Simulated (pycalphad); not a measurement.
All values are pycalphad results on the COST 507 light-alloy database (1999) (1 atm), not direct measurements. The data set is of 1999 and partly superseded. Phase fractions are per mole of atoms.

Give the equilibrium state of Ce-0.04631Al (wt.%) at 527 °C.


```
T = 800.00 K, P = 101325 Pa, N = 1 mol of atoms
G = -63977 J/mol, H = 15075 J/mol, S = 98.81 J/(mol K)  (SER reference)
chemical potentials (J/mol): Ce -63866, Al -109821
phase             fraction      x(Ce)      x(Al)
FCC_A1              0.9904     1.0000   4.18e-10
AL_CEND3H           0.0096     0.7500     0.2500
```

Give the equilibrium state of Ce-0.04631Al (wt.%) at 607 °C.


```
T = 880.00 K, P = 101325 Pa, N = 1 mol of atoms
G = -72019 J/mol, H = 17990 J/mol, S = 102.28 J/(mol K)  (SER reference)
chemical potentials (J/mol): Ce -71919, Al -113788
phase             fraction      x(Ce)      x(Al)
FCC_A1              0.9820     1.0000   1.34e-09
LIQUID              0.0180     0.8669     0.1331
```

Database names, with the compositions (at.%) that they take in these runs: AL_CEND3H: Ce 75 Al 25. FCC_A1 is fcc.
